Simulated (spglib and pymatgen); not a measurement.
Simulated powder pattern, Cu Kα1, λ = 1.54056 Å (kinematic, ideal powder, no thermal factors, no anomalous dispersion; the 14 strongest lines at most, above 1 %, up to 2θ = 90°):

| 2θ (°) | I/Imax (%) |
|---|---|
| 7.29 | 50 |
| 22.00 | 9.8 |
| 23.08 | 14 |
| 32.09 | 100 |
| 32.86 | 60 |
| 37.76 | 24 |
| 39.90 | 16 |
| 47.16 | 31 |
| 56.72 | 12 |
| 58.19 | 37 |
| 61.93 | 11 |
| 68.91 | 9.3 |
| 78.05 | 7.7 |
| 78.47 | 9.6 |

### Question
Which structure gives this pattern?
(A) Ba2LuBiO6, R-3, hexagonal axes (No. 148), a = b = 6.0941 Å, c = 14.9142 Å, α = β = 90.00°, γ = 120.00°
(B) Ba2CuTeO6, I4/m (No. 87), a = b = 5.5972 Å, c = 8.7385 Å, α = β = γ = 90.00°
(C) Ba2CuWO6, I4/m (No. 87), a = b = 5.6131 Å, c = 9.0028 Å, α = β = γ = 90.00°
(D) Ba2Lu(CuO2)3, P4/mmm (No. 123), a = b = 3.8511 Å, c = 12.1112 Å, α = β = γ = 90.00°

### Answer
D, Ba2Lu(CuO2)3, P4/mmm (No. 123), a = b = 3.8511 Å, c = 12.1112 Å, α = β = γ = 90.00°

Other candidates: Ba2CuWO6, DFT-relaxed, Materials Project mp-505618; Ba2CuTeO6, DFT-relaxed, Materials Project mp-10335; Ba2LuBiO6, DFT-relaxed, Materials Project mp-1078394.

Structure: Materials Project mp-21868, relaxed with DFT. By spglib and pymatgen, symprec 0.01 Å.
